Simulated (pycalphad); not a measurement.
Source of the numbers: pycalphad with the COST 507 light-alloy database (1999); pressure 1 atm. No gas phase is included, though pure Mg would boil below 1650 K. The data set is of 1999 and partly superseded. Kinetics are ignored, which matters at the lower temperatures.

**Mg-14.32Al-0.28Mn (at.%): equilibrium cooling sequence**

```
T (K)                   phases above                   phases below
-----  -----------------------------  -----------------------------
981.4                         LIQUID           AL8MN5_D810 + LIQUID
841.1           AL8MN5_D810 + LIQUID  AL8MN5_D810 + HCP_A3 + LIQUID
817.1  AL8MN5_D810 + HCP_A3 + LIQUID      AL11MN4 + HCP_A3 + LIQUID
709.4      AL11MN4 + HCP_A3 + LIQUID  AL11MN4 + ALMG_GAMMA + HCP_A3
613.0  AL11MN4 + ALMG_GAMMA + HCP_A3    AL4MN + ALMG_GAMMA + HCP_A3
492.4    AL4MN + ALMG_GAMMA + HCP_A3    AL6MN + ALMG_GAMMA + HCP_A3
```

Changes were sought between steps of 40 K, so a narrower field can be missed.

Database names, with the compositions (at.%) that they take in these runs: AL8MN5_D810: Al 54-57 Mn 43-46; AL11MN4: Al 73 Mn 27; ALMG_GAMMA: Mg 59 Al 40; AL4MN: Al 80 Mn 20; AL6MN: Al 86 Mn 14. HCP_A3 is hcp.
